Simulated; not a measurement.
The structure below was handed to an optimiser as a first guess. Zn(Et)(OH), multiplicity 3.

```xyz
10

Zn     1.0069     0.7156     0.9256
C      0.3305    -0.6403    -0.4817
C     -0.9995    -0.2866    -1.0713
H      0.2413    -1.5690     0.1047
H      1.0729    -0.8141    -1.2540
H     -0.9553     0.6174    -1.6574
H     -1.8051    -0.1708    -0.3188
H     -1.3068    -1.0867    -1.7322
O      0.9164     1.3266     2.5072
H      1.4986     1.9080     2.9778
```
Charge 0, spin multiplicity 3.

**Question.** Describe the outcome of relaxing it with r2SCAN/def2-TZVP, unrestricted.

**Answer.** After 25 energy evaluations the energy has fallen by 46.6 kcal/mol and it ends as a complex of C2H5 + HOZn (closest contact H7···O9 2.6 Å). Against the intended bonding: No longer counted as bonds: Zn1–C2 (2.07 → 2.70 Å). The end point (C1): minimum of the loosely bound pieces.

Final geometry:
```xyz
10

Zn     1.4764     1.3782     0.5276
C      0.4235    -0.8464    -0.5793
C     -0.8902    -0.2137    -0.8358
H      0.6045    -1.3508     0.3624
H      1.1192    -1.0242    -1.3926
H     -0.8310     0.5720    -1.5959
H     -1.3122     0.2019     0.0821
H     -1.6152    -0.9504    -1.2177
O      0.4392     0.8289     1.9442
H      0.5858     1.4047     2.7048
```

At this level the state lies 60.5 kcal/mol above the end found at multiplicity 1. At the end point <S²> = 2.01. Which piece holds the spin is not read from the run. Distances between the pieces and their soft modes are only loosely converged. Bonds are judged by distance (1.2 times the sum of covalent radii, 1.32 for bridging hydrogen, 1.5 where pieces are held stiffly; atoms across a flat four-ring of two O, N, S or halogen bridges, and doubly bridged s-block atoms, are not joined).
